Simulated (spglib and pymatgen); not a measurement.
# Al$_{2}$Te$_{3}$ in Cc

```cif
data_Al8Te12
_chemical_formula_sum 'Al8 Te12'
_space_group_name_H-M_alt 'Cc'
_space_group_IT_number 9
_space_group_name_Hall 'C -2yc'
_cell_length_a 12.83941
_cell_length_b 7.35266
_cell_length_c 8.05855
_cell_angle_alpha 90.000
_cell_angle_beta 120.571
_cell_angle_gamma 90.000
loop_
_atom_site_label
_atom_site_type_symbol
_atom_site_symmetry_multiplicity
_atom_site_Wyckoff_symbol
_atom_site_fract_x
_atom_site_fract_y
_atom_site_fract_z
_atom_site_occupancy
Al1 Al 4 a 0.08218 0.09606 0.50411 1
Al2 Al 4 a 0.24349 0.56545 0.49492 1
Te1 Te 4 a 0.21584 0.08349 0.88808 1
Te2 Te 4 a 0.37992 0.40205 0.37897 1
Te3 Te 4 a 0.03687 0.41416 0.35897 1
```

Question: How many optical modes are there at Γ, of which symmetry, and which show in IR and Raman spectra?

Answer: Point group m, 10 atoms in the primitive cell, 30 modes. Γ = 15A' + 15A''. Acoustic: 2A' + A''. IR active: 13A' + 14A''. Raman active: 13A' + 14A''. Silent: none. (Labels as in phonopy's character tables, standard setting.)

Coordinates from mp-1228524 of the Materials Project (computed, not measured). Analysis: spglib and pymatgen, 0.01 Å.
